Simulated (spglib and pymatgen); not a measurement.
## MnCrF5 in C2/c

Space group C2/c (No. 15); a = 8.607 Å, b = 6.271 Å, c = 7.353 Å, α = γ = 90.00°, β = 115.40°

```json
[
 {"atom": "Mn", "site": "4e", "symmetry": "2", "x": "0.0000", "y": "0.5387", "z": "0.2500"},
 {"atom": "Cr", "site": "4a", "symmetry": "-1", "x": "0.0000", "y": "0.0000", "z": "0.0000"},
 {"atom": "F", "site": "8f", "symmetry": "1", "x": "0.2418", "y": "0.0327", "z": "0.1287"},
 {"atom": "F", "site": "4e", "symmetry": "2", "x": "0.0000", "y": "0.0939", "z": "0.7500"},
 {"atom": "F", "site": "8f", "symmetry": "1", "x": "0.0181", "y": "0.3000", "z": "0.4649"}
]
```

Problem. Expand the sites to the full conventional cell.

Solution. 28 atoms, in fractional coordinates:

```json
[
 {"atom": "Mn", "x": "0.0000", "y": "0.4613", "z": "0.7500"},
 {"atom": "Mn", "x": "0.0000", "y": "0.5387", "z": "0.2500"},
 {"atom": "Mn", "x": "0.5000", "y": "0.0387", "z": "0.2500"},
 {"atom": "Mn", "x": "0.5000", "y": "0.9613", "z": "0.7500"},
 {"atom": "Cr", "x": "0.0000", "y": "0.0000", "z": "0.0000"},
 {"atom": "Cr", "x": "0.0000", "y": "0.0000", "z": "0.5000"},
 {"atom": "Cr", "x": "0.5000", "y": "0.5000", "z": "0.0000"},
 {"atom": "Cr", "x": "0.5000", "y": "0.5000", "z": "0.5000"},
 {"atom": "F", "x": "0.2418", "y": "0.0327", "z": "0.1287"},
 {"atom": "F", "x": "0.2418", "y": "0.9673", "z": "0.6287"},
 {"atom": "F", "x": "0.2582", "y": "0.4673", "z": "0.8713"},
 {"atom": "F", "x": "0.2582", "y": "0.5327", "z": "0.3713"},
 {"atom": "F", "x": "0.7418", "y": "0.4673", "z": "0.6287"},
 {"atom": "F", "x": "0.7418", "y": "0.5327", "z": "0.1287"},
 {"atom": "F", "x": "0.7582", "y": "0.0327", "z": "0.3713"},
 {"atom": "F", "x": "0.7582", "y": "0.9673", "z": "0.8713"},
 {"atom": "F", "x": "0.0000", "y": "0.0939", "z": "0.7500"},
 {"atom": "F", "x": "0.0000", "y": "0.9061", "z": "0.2500"},
 {"atom": "F", "x": "0.5000", "y": "0.4061", "z": "0.2500"},
 {"atom": "F", "x": "0.5000", "y": "0.5939", "z": "0.7500"},
 {"atom": "F", "x": "0.0181", "y": "0.3000", "z": "0.4649"},
 {"atom": "F", "x": "0.0181", "y": "0.7000", "z": "0.9649"},
 {"atom": "F", "x": "0.4819", "y": "0.2000", "z": "0.5351"},
 {"atom": "F", "x": "0.4819", "y": "0.8000", "z": "0.0351"},
 {"atom": "F", "x": "0.5181", "y": "0.2000", "z": "0.9649"},
 {"atom": "F", "x": "0.5181", "y": "0.8000", "z": "0.4649"},
 {"atom": "F", "x": "0.9819", "y": "0.3000", "z": "0.0351"},
 {"atom": "F", "x": "0.9819", "y": "0.7000", "z": "0.5351"}
]
```

Structure: Materials Project mp-555156, relaxed with DFT. (spglib and pymatgen; tolerance 0.01 Å.)
